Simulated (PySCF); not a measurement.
Gas-phase reaction: 4 GaF + 2 HF ⇌ 2 GaH + Ga₂F₆

Energies from PySCF, thermal terms from the rigid-rotor harmonic-oscillator model, ideal gas at 1 bar. † marks an energy on the PBE0/def2-TZVP geometry and frequencies. MP2 and CCSD(T) freeze the core. All species are closed-shell singlets. Ga: all electrons, no relativistic terms. GaH, Ga₂F₆: computed as isolated molecules; such fragments, hydroxides, amides, oligomers or adducts are transient or little studied in the gas. MP2 isn't extrapolated to the basis-set limit; its ΔH°(298 K) is -195.1 kJ in def2-SVP and -111.2 kJ in def2-TZVPP. CCSD(T) isn't extrapolated to the basis-set limit. The harmonic model lacks anharmonicity and excited electronic states, which grow with temperature; levels with a mode under 35 cm⁻¹ are left out. Soft modes under 120 cm⁻¹ make the harmonic entropy rough for Ga₂F₆.

ΔH° and ΔS° at 298 K: BLYP/def2-TZVP† 64 kJ, -431 J/K; CCSD(T)/def2-SVP† -169 kJ, -431 J/K; M06-2X/def2-TZVP† -124 kJ, -431 J/K; MP2/def2-SVP† -195 kJ, -431 J/K; MP2/def2-TZVPP† -111 kJ, -431 J/K; PBE0/def2-SVP† -130 kJ, -431 J/K.

### Question
With the heat capacities included, give log10 K (1 bar) at 500, 800, 1200, 1400, 1800 K from BLYP/def2-TZVP†, CCSD(T)/def2-SVP†, M06-2X/def2-TZVP†, MP2/def2-SVP†, MP2/def2-TZVPP†, PBE0/def2-SVP†.

### Answer
```tsv
T (K)	BLYP/def2-TZVP†	CCSD(T)/def2-SVP†	M06-2X/def2-TZVP†	MP2/def2-SVP†	MP2/def2-TZVPP†	PBE0/def2-SVP†
500	-29.1	-4.8	-9.5	-2.0	-10.8	-8.8
800	-26.2	-11.0	-14.0	-9.3	-14.8	-13.6
1200	-24.4	-14.2	-16.2	-13.1	-16.8	-15.9
1400	-23.8	-15.1	-16.8	-14.1	-17.2	-16.5
1800	-22.9	-16.1	-17.4	-15.3	-17.8	-17.2
```
